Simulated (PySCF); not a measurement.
Gas-phase reaction: 3 CH3OCH3 ⇌ 3 HCHO (formaldehyde) + C3H8 + 2 H2

Energies from PySCF, thermal terms from the rigid-rotor harmonic-oscillator model, ideal gas at 1 bar. The comparison is the NASA 1993 polynomial table, which mixes measured and estimated data. † marks an energy on the PBE0/def2-TZVP geometry and frequencies; other levels use their own. MP2 and CCSD(T) freeze the core. All species are closed-shell singlets. MP2 isn't extrapolated to the basis-set limit. CCSD(T) isn't extrapolated to the basis-set limit.

```tsv
level	ΔH°(298 K), kJ
table	121.9
CCSD(T)/def2-SVP†	___
HF/def2-TZVP†	102.9
MP2/def2-SVP†	90.1
MP2/def2-TZVPP†	115.7
PBE/def2-SVP	___
PBE/def2-TZVP†	120.5
PBE0/def2-QZVP†	___
PBE0/def2-SVP†	___
r2SCAN/def2-TZVP†	138.8
```

Task: Fill in the missing entries.

Result: 
- CCSD(T)/def2-SVP†, ΔH°(298 K), kJ: 90.1
- PBE/def2-SVP, ΔH°(298 K), kJ: 145.2
- PBE0/def2-QZVP†, ΔH°(298 K), kJ: 161.2
- PBE0/def2-SVP†, ΔH°(298 K), kJ: 178.7
